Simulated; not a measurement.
System: SiF (charge 0, doublet). SMILES: F[Si]
Coordinates optimised at B3LYP-D3(BJ)/def2-TZVP:
```
Si
F 1 1.6188
```
Charge 0, spin multiplicity 2.

Wanted: vertical ionisation energy (to the singlet state of charge +1; each state is the SCF solution reached for its spin), in eV. Valence correlation only, unless marked. Open shells are spin-unrestricted. Spin-orbit coupling is left out. No relativistic terms. Basis-set limits of correlation are two-point, X^-3; Hartree-Fock from the larger set.

```tsv
level	program	vertical ionisation energy (eV)
PBE/def2-TZVPD	unnamed code	7.53
PBE0/def2-TZVPD	unnamed code	7.64
BHLYP/def2-TZVPD	unnamed code	7.55
CAM-B3LYP/def2-TZVPD	unnamed code	7.61
```

Q: What does CCSD(T)/CBS(aug-cc-pV(T+d)Z,aug-cc-pV(Q+d)Z) give?

A: 7.50 eV
